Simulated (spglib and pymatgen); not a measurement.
## PrBrO: one structure

```
CELL_PARAMETERS angstrom
      4.09254     0.00000     0.00000
      0.00000     4.09254     0.00000
      0.00000     0.00000     7.64334
ATOMIC_POSITIONS crystal
  Pr 0.50000 0.00000 0.15595
  Pr 0.00000 0.50000 0.84405
  Br 0.50000 0.00000 0.64309
  Br 0.00000 0.50000 0.35691
  O  0.00000 0.00000 0.00000
  O  0.50000 0.50000 0.00000
```

Q: Convert this structure to an XYZ file.

A: 
```xyz
6
Lattice="4.0925 0.0000 0.0000 0.0000 4.0925 0.0000 0.0000 0.0000 7.6433" Properties=species:S:1:pos:R:3 pbc="T T T"
Pr     2.0463     0.0000     1.1920
Pr     0.0000     2.0463     6.4514
Br     2.0463     0.0000     4.9154
Br     0.0000     2.0463     2.7280
O      0.0000     0.0000     0.0000
O      2.0463     2.0463     0.0000
```

Structure: Materials Project mp-975666, relaxed with DFT. (spglib and pymatgen; tolerance 0.01 Å.)
